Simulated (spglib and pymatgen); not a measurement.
**Ce(SiOs)₂ structure problem**

An unreduced description of a crystal follows.

```
Ce(SiOs)2
1.0
   -8.36344     4.21257    -2.67357
   -5.70634    -0.03877     0.05269
   -4.16957     3.71811     1.16485
Ce Os Si
1 2 2
Direct
  0.55966   0.18132   0.55735
  0.80966   0.68132   0.05735
  0.30966   0.68132   0.05735
  0.92682   0.18132   0.55735
  0.19250   0.18132   0.55735
```

**Question.** What is the symmetry of this crystal? Give space group, standard cell and sites.

**Answer.** Tetragonal, point group 4/mmm, Pearson symbol tI10; the primitive cell holds 5 atoms. Sites, in one of the equivalent choices of origin:

Space group I4/mmm (No. 139); a = b = 4.209 Å, c = 9.739 Å, α = β = γ = 90.00°

```
atom  site  symmetry       x       y       z
----  ----  --------  ------  ------  ------
Ce      2a     4/mmm  0.0000  0.0000  0.0000
Si      4e       4mm  0.0000  0.0000  0.3672
Os      4d      -4m2  0.0000  0.5000  0.2500
```

Structure: Materials Project mp-4767, relaxed with DFT. By spglib and pymatgen, symprec 0.01 Å.
